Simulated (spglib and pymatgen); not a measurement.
```cif
data_H4Ni4Pr4Sn4
_chemical_formula_sum 'Pr4 Ni4 Sn4 H4'
_space_group_name_H-M_alt 'Pnma'
_space_group_IT_number 62
_space_group_name_Hall '-P 2ac 2n'
_cell_length_a 7.28813
_cell_length_b 4.40968
_cell_length_c 8.54190
_cell_angle_alpha 90.000
_cell_angle_beta 90.000
_cell_angle_gamma 90.000
loop_
_space_group_symop_operation_xyz
  'x, y, z'
  '-x, -y, -z'
  '-x+1/2, -y, z+1/2'
  'x+1/2, y, -z+1/2'
  'x+1/2, -y+1/2, -z+1/2'
  '-x+1/2, y+1/2, z+1/2'
  '-x, y+1/2, -z'
  'x, -y+1/2, z'
loop_
_atom_site_label
_atom_site_type_symbol
_atom_site_symmetry_multiplicity
_atom_site_Wyckoff_symbol
_atom_site_fract_x
_atom_site_fract_y
_atom_site_fract_z
_atom_site_occupancy
Pr1 Pr 4 c 0.01323 0.75000 0.31100 1
Ni1 Ni 4 c 0.21902 0.25000 0.09890 1
Sn1 Sn 4 c 0.34216 0.25000 0.43154 1
H1 H 4 c 0.43817 0.25000 0.08072 1
```

Task: Decompose the zone-centre vibrations into irreducible representations and say which are IR or Raman active.

Result: Point group mmm, 16 atoms in the primitive cell, 48 modes. Γ = 8Ag + 4B1g + 8B2g + 4B3g + 4Au + 8B1u + 4B2u + 8B3u. Acoustic: B1u + B2u + B3u. IR active: 7B1u + 3B2u + 7B3u. Raman active: 8Ag + 4B1g + 8B2g + 4B3g. Silent: 4Au. (Labels as in phonopy's character tables, standard setting.)

The structure is the DFT-relaxed one (GGA, GGA+U or r2SCAN) of Materials Project entry mp-510579. (spglib and pymatgen; tolerance 0.01 Å.)
